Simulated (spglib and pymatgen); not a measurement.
# Rb2Zr3OF12 in R-3m

Space group R-3m, hexagonal axes (No. 166); a = b = 7.862 Å, c = 30.390 Å, α = β = 90.00°, γ = 120.00°

| atom | site | symmetry | x | y | z |
|---|---|---|---|---|---|
| Rb | 3a | -3m | 0.0000 | 0.0000 | 0.0000 |
| Rb | 3b | -3m | 0.0000 | 0.0000 | 0.5000 |
| Rb | 6c | 3m | 0.0000 | 0.0000 | 0.1380 |
| Zr | 18h | .m | 0.5155 | 0.0311 | 0.0602 |
| O | 6c | 3m | 0.0000 | 0.0000 | 0.2866 |
| F | 18h | .m | 0.2213 | 0.4425 | 0.0718 |
| F | 18h | .m | 0.3279 | 0.1639 | 0.0744 |
| F | 18f | .2 | 0.0000 | 0.3521 | 0.0000 |
| F | 18h | .m | 0.1452 | 0.2903 | 0.2067 |

Q: Decompose the zone-centre vibrations into irreducible representations and say which are IR or Raman active.

A: Point group -3m, 36 atoms in the primitive cell, 108 modes. Γ = 11A1g + 6A2g + 17Eg + 5A1u + 14A2u + 19Eu. Acoustic: A2u + Eu. IR active: 13A2u + 18Eu. Raman active: 11A1g + 17Eg. Silent: 6A2g + 5A1u. (Labels as in phonopy's character tables, standard setting.)

Q: State what symmetry allows for the dielectric, piezoelectric and elastic tensors.

A: 
| Quantity | Result |
|---|---|
| Point group | -3m |
| Centre of inversion | yes |
| Chiral (Sohncke) group | no |
| Spontaneous polarisation | forbidden |
| Dielectric tensor | 2 independent; non-zero ε11, ε22, ε33 |
| Piezoelectric tensor | all zero |
| Elastic tensor | 6 independent; non-zero C11, C12, C13, C14, C22, C23, C24, C33, C44, C55, C56, C66 |

(Cartesian frame: a along x, b in the xy plane; Voigt indices.)

Structure: Materials Project mp-17085, relaxed with DFT. Worked out with spglib and pymatgen to 0.01 Å.
